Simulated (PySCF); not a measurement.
Gas-phase reaction: SnHCl3 + 2 H2 → SnH3Cl + 2 HCl

Computed with PySCF and rigid-rotor harmonic-oscillator thermochemistry at 1 bar. † marks an energy on the PBE0/def2-TZVP geometry and frequencies; other levels use their own. MP2 and CCSD(T) freeze the core. All species are closed-shell singlets. Sn: scalar-relativistic def2 core potential, no spin-orbit coupling. SnHCl3, SnH3Cl: computed as isolated molecules; such fragments, hydroxides, amides, oligomers or adducts are transient or little studied in the gas. MP2 isn't extrapolated to the basis-set limit. CCSD(T) isn't extrapolated to the basis-set limit.

```
level                ΔH°(298 K), kJ
-------------------  --------------
CCSD(T)/def2-TZVPP†             [?]
HF/def2-TZVP†                   126
M06-2X/def2-TZVP†               177
MP2/def2-SVP†                   [?]
PBE/def2-SVP                    [?]
PBE0/def2-SVP†                  [?]
r2SCAN/def2-TZVP†               154
ωB97M-V/def2-TZVP†              143
```

Task: Complete the blanks.

Result: 
- CCSD(T)/def2-TZVPP†, ΔH°(298 K), kJ: 128
- MP2/def2-SVP†, ΔH°(298 K), kJ: 137
- PBE/def2-SVP, ΔH°(298 K), kJ: 137
- PBE0/def2-SVP†, ΔH°(298 K), kJ: 125
